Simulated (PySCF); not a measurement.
Gas-phase reaction: GaH2Cl + 2 GaCl2 → 2 GaHCl2 + GaCl

Energies from PySCF (xtb for GFN2), thermal terms from the rigid-rotor harmonic-oscillator model, ideal gas at 1 bar. † marks an energy on the PBE0/def2-TZVP geometry and frequencies; other levels use their own. CCSD(T) freezes the core. 6-31G* has spherical d functions here. Open shells (unrestricted): GaCl2 (multiplicity 2); the rest are closed-shell singlets. GFN2 has no spin-polarisation term. B3LYP is the form with VWN-RPA correlation. Ga: all electrons, no relativistic terms. GaH2Cl, GaCl2, GaHCl2: computed as isolated molecules; such fragments, hydroxides, amides, oligomers or adducts are transient or little studied in the gas. CCSD(T) isn't extrapolated to the basis-set limit; its ΔH°(298 K) is -218.5 kJ in def2-SVP and -218.7 kJ in def2-TZVPP. The harmonic model lacks anharmonicity and excited electronic states, which grow with temperature; levels with a mode under 35 cm⁻¹ are left out. Soft modes under 120 cm⁻¹ make the harmonic entropy rough for GaCl2.

```json
[
 {"level": "B3LYP/6-31G*", "ΔE electronic, kJ": "-207", "ΔH°(298 K), kJ": "-205", "ΔS°(298 K), J/K": "-31", "ΔG°(800 K), kJ": "-181"},
 {"level": "CCSD(T)/def2-TZVPP†", "ΔE electronic, kJ": "-221", "ΔH°(298 K), kJ": "-219", "ΔS°(298 K), J/K": "-29", "ΔG°(800 K), kJ": "-196"},
 {"level": "GFN2-xTB", "ΔE electronic, kJ": "-211", "ΔH°(298 K), kJ": "-209", "ΔS°(298 K), J/K": "-36", "ΔG°(800 K), kJ": "-181"},
 {"level": "HF/6-31G*", "ΔE electronic, kJ": "-161", "ΔH°(298 K), kJ": "-159", "ΔS°(298 K), J/K": "-28", "ΔG°(800 K), kJ": "-138"},
 {"level": "M06-2X/def2-TZVP†", "ΔE electronic, kJ": "-200", "ΔH°(298 K), kJ": "-198", "ΔS°(298 K), J/K": "-29", "ΔG°(800 K), kJ": "-176"},
 {"level": "PBE0/def2-QZVP†", "ΔE electronic, kJ": "-203", "ΔH°(298 K), kJ": "-201", "ΔS°(298 K), J/K": "-29", "ΔG°(800 K), kJ": "-178"},
 {"level": "PBE0/def2-TZVP", "ΔE electronic, kJ": "-203", "ΔH°(298 K), kJ": "-201", "ΔS°(298 K), J/K": "-29", "ΔG°(800 K), kJ": "-178"},
 {"level": "ωB97X-V/def2-TZVP†", "ΔE electronic, kJ": "-223", "ΔH°(298 K), kJ": "-221", "ΔS°(298 K), J/K": "-29", "ΔG°(800 K), kJ": "-199"}
]
```
ΔH° is lowest at ωB97X-V/def2-TZVP† and highest at HF/6-31G*. No reference value is set beside these.
